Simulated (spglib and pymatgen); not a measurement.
## Li$_{2}$CeO$_{3}$ in Cmmm

Space group Cmmm (No. 65); a = 4.483 Å, b = 9.486 Å, c = 3.530 Å, α = β = γ = 90.00°

| atom | site | symmetry | x | y | z |
|---|---|---|---|---|---|
| Li | 4j | m2m | 0.5000 | 0.1550 | 0.5000 |
| Ce | 2a | mmm | 0.0000 | 0.0000 | 0.0000 |
| O | 4j | m2m | 0.5000 | 0.3546 | 0.5000 |
| O | 2b | mmm | 0.0000 | 0.5000 | 0.0000 |

Do the factor-group analysis of the Γ-point phonons.

Point group mmm, 6 atoms in the primitive cell, 18 modes. Γ = 2Ag + 2B1g + 2B3g + 4B1u + 4B2u + 4B3u. Acoustic: B1u + B2u + B3u. IR active: 3B1u + 3B2u + 3B3u. Raman active: 2Ag + 2B1g + 2B3g. Silent: none. (Labels as in phonopy's character tables, standard setting.)

Which tensor components does the point group allow?


```
Quantity                                                                                Value
------------------------  -------------------------------------------------------------------
Point group                                                                               mmm
Centre of inversion                                                                       yes
Chiral (Sohncke) group                                                                     no
Spontaneous polarisation                                                            forbidden
Dielectric tensor                                       3 independent; non-zero ε11, ε22, ε33
Piezoelectric tensor                                                                 all zero
Elastic tensor            9 independent; non-zero C11, C12, C13, C22, C23, C33, C44, C55, C66
```

(Cartesian frame: a along x, b in the xy plane; Voigt indices.)

Structure: Materials Project mp-754534, relaxed with DFT. By spglib and pymatgen, symprec 0.01 Å.
